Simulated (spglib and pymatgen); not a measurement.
```
CELL_PARAMETERS angstrom
      7.41093     0.00000     0.00000
     -3.70547     6.41805     0.00000
      0.00000     0.00000     3.88228
ATOMIC_POSITIONS crystal
  Tm 0.00000 0.40512 0.50000
  Tm 0.40512 0.00000 0.50000
  Tm 0.59488 0.59488 0.50000
  In 0.25843 0.25843 0.00000
  In 0.00000 0.74157 0.00000
  In 0.74157 0.00000 0.00000
  Rh 0.33333 0.66667 0.00000
  Rh 0.66667 0.33333 0.00000
  Rh 0.00000 0.00000 0.50000
```

### Question
Compute the reciprocal basis b1, b2, b3 (a_i·b_j = 2π δ_ij).

### Answer
rows in 1/Å:
```
0.8478  0.4895  0.0000
0.0000  0.9790  0.0000
0.0000  0.0000  1.6184
```

Zone volume 1.343 Å⁻³.

### Question
Reduce the Γ-centred 12×12×12 Monkhorst–Pack mesh by symmetry and time reversal: how many points are left?

### Answer
133 of 1728.

Structure: Materials Project mp-21232, relaxed with DFT. Analysis: spglib and pymatgen, 0.01 Å.
